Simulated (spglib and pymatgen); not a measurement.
# SmTeAs in Pnma

Space group Pnma (No. 62); a = 7.6828 Å, b = 4.1054 Å, c = 10.1149 Å, α = 90.00°, β = 90.00°, γ = 90.00°

| atom | site | symmetry | x | y | z |
|---|---|---|---|---|---|
| Sm | 4c | .m. | 0.2285 | 0.2500 | 0.3418 |
| Te | 4c | .m. | 0.0882 | 0.2500 | 0.6489 |
| As | 4c | .m. | 0.0928 | 0.2500 | 0.0386 |

Q: Describe the stacking of atomic layers parallel to (011) and the surface mesh of an ideal cut.

A: Surface mesh 7.683 Å × 10.916 Å, angle 90.0°, area 83.87 Å². The stacking repeats (up to a lateral shift) every 3.804 Å. Layers (atoms within 0.1 Å grouped), per mesh:

```json
[
 {"layer": "1", "height (Å)": "0.00", "atoms": "Te2", "gap to next (Å)": "0.71"},
 {"layer": "2", "height (Å)": "0.71", "atoms": "As2", "gap to next (Å)": "0.45"},
 {"layer": "3", "height (Å)": "1.17", "atoms": "Sm2", "gap to next (Å)": "0.70"},
 {"layer": "4", "height (Å)": "1.87", "atoms": "Sm2", "gap to next (Å)": "0.45"},
 {"layer": "5", "height (Å)": "2.32", "atoms": "As2", "gap to next (Å)": "0.71"},
 {"layer": "6", "height (Å)": "3.03", "atoms": "Te2", "gap to next (Å)": "0.77"}
]
```

Structure: Materials Project mp-1208842, relaxed with DFT. By spglib and pymatgen, symprec 0.01 Å.
